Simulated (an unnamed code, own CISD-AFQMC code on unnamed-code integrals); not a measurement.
C2H2, SMILES `C#C` (excited triplet) (charge 0, multiplicity 3). This triplet is an excited state, 3.88 eV above the relaxed singlet at the level composite: frozen-core CCSD(T) with HF/cc-pV5Z and the correlation energy extrapolated as X^-3 from cc-pVQZ and cc-pV5Z, plus CCSDT(Q) minus CCSD(T) in cc-pVTZ // B3LYP-D3(BJ)/def2-TZVP (unnamed code).

Z-matrix (Å, degrees):
```
C
C 1 1.3238
H 1 1.0925 2 128.65
H 2 1.0925 1 128.65 3 0.00
```
Charge 0, spin multiplicity 3.

Frozen-core energies in cc-pVTZ from the unnamed code at a geometry from B3LYP-D3(BJ)/def2-TZVP; the HF reference has <S^2> = 2.01 and the T1 diagnostic is 0.016.

```json
[
 {"level": "HF", "energy (Ha)": "-76.74975"},
 {"level": "MP2", "energy (Ha)": "-77.00586"},
 {"level": "CCSD", "energy (Ha)": "-77.03371"}
]
```

Q: Estimate the energies of CCSD(T), CCSDT, phaseless AFQMC, CISD trial (own CISD-AFQMC code on the unnamed code integrals; ±0.31 mHa) and CCSDT(Q), and give each level's difference from CCSDT(Q).

A: 
| level | energy (Ha) | difference from CCSDT(Q) (mHa) |
|---|---|---|
| MP2 | -77.00586 | 43.15 |
| CCSD | -77.03371 | 15.30 |
| CCSD(T) | -77.04670 | 2.31 |
| CCSDT | -77.04822 | 0.79 |
| phaseless AFQMC, CISD trial (own CISD-AFQMC code on the unnamed code integrals; ±0.31 mHa) | -77.04752 | 1.50 |
| CCSDT(Q) | -77.04902 | 0.00 |
